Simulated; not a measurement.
Output of an unnamed-code run (abridged):

```
WARN dft: RAYON_NUM_THREADS=1 ignored (pool sized by the plan → 1); use --threads N
Pseudopotentials: kind: paw
Pseudopotential: Ga, paw, valence charge 13
Pseudopotential: As, paw, valence charge 15
Crystal: 2 atoms, lattice volume = 39.083 Å³
Basis set: ecut = 420 eV, 777 PW (Γ)
Bands: 18, of which v1, the nominal top of the filled ones, is band 14 counted from 1 (13 counted from 0)
Symmetry: 4 space group operations
Space group: Imm2 (ITA 44), of the structure as read, at distance tolerance 3.4e-5 Å
k-points: 343 of 2197 (time reversal used)
PAW frozen core: Ga, regenerated for the run's functional, and the local potential with it
PAW frozen core: As, regenerated for the run's functional, and the local potential with it
Initial density: superposition of atomic densities (neutral atoms: chi_scale 0, normalization atom), corrected by the library's trained network
Initial wavefunctions: pseudopotential atomic-orbital guess
Eigensolver: davidson
Functional: x = slater, c = lda
SCF iter   1: F=—  HF=-8480.626813 eV  |F-HF|=—  |Δ(HF+E_count)|=         —  Δρ=6.10e-3  dr2=6.45e-3  ethr=1.77e-3  ⟨swp⟩=5.1  Hψ=27787  notcnv=0
all-band conjugate gradients solve this SCF's bands
preconditioner: auto → Kerker (q_TF=auto, 2.581 Å⁻¹)
SCF iter   2: F=—  HF=-8480.624509 eV  |F-HF|=—  |Δ(HF+E_count)|=   2.30e-3  Δρ=3.31e-3  dr2=2.48e-3  ethr=2.30e-5  ⟨swp⟩=2.2  Hψ=12826  notcnv=0
SCF iter   3: F=—  HF=-8480.623874 eV  |F-HF|=—  |Δ(HF+E_count)|=   6.35e-4  Δρ=9.91e-4  dr2=2.30e-4  ethr=8.84e-6  ⟨swp⟩=2.5  Hψ=9337  notcnv=0
SCF iter   4: F=—  HF=-8480.623720 eV  |F-HF|=—  |Δ(HF+E_count)|=   1.55e-4  Δρ=3.50e-4  dr2=4.03e-5  ethr=8.22e-7  ⟨swp⟩=2.2  Hψ=8881  notcnv=0
SCF iter   5: F=—  HF=-8480.623705 eV  |F-HF|=—  |Δ(HF+E_count)|=   1.46e-5  Δρ=1.01e-4  dr2=4.34e-6  ethr=1.44e-7  ⟨swp⟩=2.0  Hψ=8956  notcnv=0
SCF iter   6: F=—  HF=-8480.623703 eV  |F-HF|=—  |Δ(HF+E_count)|=   2.46e-6  Δρ=3.71e-5  dr2=2.99e-7  ethr=1.55e-8  ⟨swp⟩=2.0  Hψ=10925  notcnv=0
SCF iter   7: F=-8480.623703 eV  HF=-8480.623703 eV  |F-HF|=1.04e-7  |Δ(HF+E_count)|=   1.78e-7  Δρ=1.37e-5  dr2=6.05e-8  ethr=3.57e-10  ⟨swp⟩=6.2  Hψ=29853  notcnv=0
SCF 1 converged in 7 iterations: F = -8480.623703 eV  dr2 = 6.05e-8
SCF converged after 7 iterations
Free energy (F): -8480.623703 eV
Harris-Foulkes:  -8480.623703 eV  (|F-HF|=1.04e-7)
Internal energy: -8480.620715 eV  (E = F + TS)
E sigma→0 (E₀):  -8480.622209 eV
Entropy (-TS):   -0.002988 eV (-1.494 meV/atom)
Fermi energy:    10.112979 eV
--- Per-component energies (eV) ---
  E_band       = -267.608909
  E_kinetic    = 218.031793
  E_local      = -3372.283479  (includes V_loc(G=0)·N_el)
  E_nonlocal   = -240.455578
  E_hartree    = 1724.062037
  E_xc         = -147.806826
  E_vxc        = -138.051798  (∫ρ·V_xc dr)
  E_paw        = -3664.035212  (= ΣΔE_a)
  E_vpaw       = -182.960441  (= ΣTr[D̂ρ^β])
  E_aug_tail   = -0.000118  (compensation charges beyond the density's cutoff)
  E_ewald      = -3001.937042
  E_core_change = 3.803710  (= ΣΔE_core)
  E_smearing   = -0.002988  (= −TS)
  E_closure    = 0.000000  (closes the sum)
  Σ components = -8480.623703   (vs F -8480.623703, Δ=0.00e0)
--- Forces (eV/Å), atoms counted from 1 ---
  atom   1  Ga     0.00000000     0.00000000     0.01881508
  atom   2  As     0.00000000    -0.00000000    -0.01881576
  max |Σ_I F_I| component: 6.80e-7 eV/Å
--- Stress (GPa, compression-positive) ---
       -5.208753       0.000000      -0.000000
        0.000000      -6.508515      -0.000000
       -0.000000      -0.000000      -6.332259
  P = ⅓ Tr σ = -6.0165 GPa (-60.165 kbar)
  The stress holds the Pulay correction. Without it, at fixed plane waves, as pw.x and ABINIT print it: P = -6.0472 GPa
--- Band table (eV; the first three rows and the last of 343) ---
  k-point 0: bands = ["-25.7276", "-25.6974", "-25.6846", "-25.6599", "-25.6569", "-4.9835", "-4.8392", "-4.8316", "-4.8011", "-4.7846", "-3.2354", "6.9375", "7.8494", "8.2586", "14.1967", "14.3104", "17.5467", "18.6271"]
  k-point 1: bands = ["-25.7276", "-25.6973", "-25.6845", "-25.6599", "-25.6568", "-4.9822", "-4.8379", "-4.8334", "-4.8010", "-4.7842", "-3.1815", "6.1766", "8.1082", "8.7089", "14.2595", "14.4770", "17.1003", "18.2422"]
  k-point 2: bands = ["-25.7276", "-25.6973", "-25.6845", "-25.6600", "-25.6565", "-4.9787", "-4.8385", "-4.8341", "-4.8011", "-4.7831", "-3.0221", "5.0409", "8.3187", "9.5097", "14.1119", "15.1841", "16.2692", "17.5484"]
  k-point 342: bands = ["-25.7276", "-25.6966", "-25.6837", "-25.6614", "-25.6534", "-5.0039", "-4.9683", "-4.7907", "-4.7819", "-4.7725", "-0.6287", "3.7758", "4.6111", "5.3590", "12.9845", "16.2172", "20.4619", "20.7737"]
```

The structure:

```
CELL_PARAMETERS angstrom
     -2.48548     2.63960     1.48929
      2.48548    -2.63960     1.48929
      2.48548     2.63960    -1.48929
ATOMIC_POSITIONS crystal
  Ga 0.61885 0.11885 0.50000
  As 0.95242 0.95242 0.00000
```

Question: Write an input that gives this output.

Answer: Other spellings and defaults could give the same log, and not every line can be read from it. The input that was run (DFT, LDA (PW92), plane waves, default PAW files made with PBE):

Input for the unnamed code:
```yaml
crystal:
  lattice:
    - [-2.485484, 2.639600, 1.489290]
    - [2.485484, -2.639600, 1.489290]
    - [2.485484, 2.639600, -1.489290]
  atoms:
    - { symbol: Ga, position: [0.618847, 0.118847, 0.500000] }
    - { symbol: As, position: [0.952420, 0.952420, 0.000000] }
basis:
  ecutwfc: 420.0
kpoints:
  mp_grid:
    grid: [13, 13, 13]
hamiltonian:
  xc: lda
  pseudopotentials:
    kind: paw
scf:
  occupations:
    method: gaussian
    width: 0.1
output:
  forces: true
  eigenvalues: true
  stress: true
```

The starting cell comes from a database of computed structures (which also holds hypothetical and non-ambient phases and stackings), without a prior relaxation at this level. Its lattice was rescaled by up to half a per cent. One atom was moved a little off its site on purpose. With a pressure of about -6 GPa the cell is away from its equilibrium volume at this level. The unnamed code's pressure includes its estimate of the finite-basis (Pulay) stress. The run gives no clean gap (levels at the Fermi energy touch, overlap or are partly filled at this smearing), which alone does not show that the compound is a metal.

The unnamed code is a quantum-chemistry and plane-wave program.
